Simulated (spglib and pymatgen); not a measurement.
Here is the system:

```xyz
20
Lattice="5.4673 0.0000 0.0000 0.0000 7.2717 0.0000 0.0000 0.0000 5.0513" Properties=species:S:1:pos:R:3 pbc="T T T"
Lu     0.4458     1.8179     2.6442
Lu     5.0215     5.4538     2.4071
Lu     2.2879     5.4538     0.1186
Lu     3.1795     1.8179     4.9327
Ni     0.0000     0.0000     0.0000
Ni     2.7337     0.0000     2.5256
Ni     2.7337     3.6358     2.5256
Ni     0.0000     3.6358     0.0000
O      2.5311     1.8179     1.9461
O      2.9362     5.4538     3.1052
O      0.2026     5.4538     4.4717
O      5.2648     1.8179     0.5795
O      1.6876     0.4084     4.0927
O      3.7797     6.8633     0.9586
O      1.0461     6.8633     1.5671
O      4.4213     0.4084     3.4842
O      4.4213     3.2275     3.4842
O      1.0461     4.0442     1.5671
O      3.7797     4.0442     0.9586
O      1.6876     3.2275     4.0927
```

What is the symmetry of this crystal? Give space group, standard cell and sites.

Orthorhombic, point group mmm, Pearson symbol oP20; the primitive cell holds 20 atoms. Sites, in one of the equivalent choices of origin:

Space group Pnma (No. 62); a = 5.467 Å, b = 7.272 Å, c = 5.051 Å, α = 90.00°, β = 90.00°, γ = 90.00°

```tsv
atom	site	symmetry	x	y	z
Lu	4c	.m.	0.0815	0.2500	0.5235
Ni	4a	-1	0.0000	0.0000	0.0000
O	4c	.m.	0.4629	0.2500	0.3853
O	8d	1	0.1913	0.5562	0.3102
```

The structure is the DFT-relaxed one (GGA, GGA+U or r2SCAN) of Materials Project entry mp-19327. (spglib and pymatgen; tolerance 0.01 Å.)
